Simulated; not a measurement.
Input (PBE0/def2-TZVP):

Input for the program:
```yaml
crystal:
  periodic: [false, false, false]
  atoms:
    - {symbol: Li, position_ang: [-1.19907234, -0.85376946, 0.01581383]}
    - {symbol: Li, position_ang: [1.58418965, -0.95596872, -0.00583821]}
    - {symbol: Li, position_ang: [-0.38511731, 1.80973817, -0.00997563]}
basis:
  gaussian:
    orbitals: def2-TZVP
hamiltonian:
  xc: {name: PBE0}
magnetization: {spin_polarized: true, initial_magnetization: 1}
relax: {f_tol: 0.003, max_steps: 100}
```

End of the output:

```
reference -610.97257537 eV, -22.4528280127 hartree; 5, 4 occupied and 37, 38 virtual orbitals, 492 factors
relax step   3: F+E_penalty+E_count = -610.97254512 eV  Δ(F+E_penalty+E_count) = -1.866e-4 eV  max|allowed force component| = 2.324e-4 eV/Å  Δτ_max = 0.0118 Å  (30 SCF iters, accepted)
integrals: 0.01 GiB planned
492 factors; integrals over basis functions are off by at most 5.7e-5 eV
mean field: 0.11 GiB planned
mean field evaluation 64: about -610.9668 eV, gradient 2.7e-1 eV
mean field evaluation 96: about -610.9624 eV, gradient 5.0e-1 eV
mean field -610.97254512 eV, -22.4528269009 hartree, gradient 8.4e-6 eV, S^2 0.804995; 8 other end points of the search recorded, 0 dependent functions left out
the calculation of the forces begins
reference -610.97257537 eV, -22.4528280127 hartree; 5, 4 occupied and 37, 38 virtual orbitals, 492 factors
Total energy: -610.97257537 eV, -22.4528280127 hartree
Atom 0 at    -1.222412    -0.870388     0.016122 Å, force    -0.000102    -0.000073     0.000001 eV/Å
Atom 1 at     1.588117    -0.936786    -0.006008 Å, force     0.000191    -0.000160    -0.000000 eV/Å
Atom 2 at    -0.365705     1.807174    -0.010113 Å, force    -0.000088     0.000232    -0.000001 eV/Å
Dipole moment:     0.073600     0.052405    -0.000971 e Å
```

It need not be the lowest isomer of its formula.
